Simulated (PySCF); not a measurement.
**Exercise with solution: oscillator strength and radiative lifetime**

Al(AsH2)(F)(OMe) (CH5AlAsFO), SMILES C[O][Al]([F])[AsH2].

Geometry optimised at B3LYP-D3(BJ)/def2-SVP. The structure was generated by enumeration; whether it is a known compound was not checked. The values are those of a single conformer.

TDA-B3LYP/def2-SVPD in PySCF puts the first singlet state with f over 0.02 at 5.67 eV (vertical), with the transition dipole (0.493, -0.485, 0.598) in atomic units.

Task: Find the oscillator strength, the wavelength and the radiative lifetime that this transition would have in vacuum if emission retraced absorption.

Result: 
|μ|² = 0.8359 au, so |μ| = 2.32 D. ΔE = 5.67/27.211 = 0.2084 hartree. f = (2/3) ΔE |μ|² = 0.116 (the program prints 0.116).
λ = 1239.84/5.67 = 219 nm; ν = 45732 cm⁻¹.
Einstein's coefficient A = 0.6670 ν² f s⁻¹ (ν in cm⁻¹) = 1.6e8 s⁻¹, so τ = 1/A = 6.2 ns. This state is S1. The figure is the radiative limit of this one transition; relaxation, internal conversion, crossing to triplets and a medium change what is measured.
